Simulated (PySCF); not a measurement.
A structure optimised at B3LYP-D3(BJ)/def2-SVP, used in a PySCF frequency run:

```
Si
F 1 1.6220
H 1 1.4763 2 109.56
C 1 1.9202 3 112.06 2 -120.90
O 4 1.2089 1 120.18 3 -12.44
H 4 1.1263 5 120.88 1 178.07
Cl 1 2.0613 3 111.00 2 119.52
```
Charge 0, spin multiplicity 1.

Write its SMILES and formula.

O=C[Si@H](F)Cl, CH2ClFOSi

What are its rotational constants (standard atomic weights)?

4.1017, 2.1856, 1.5546 GHz
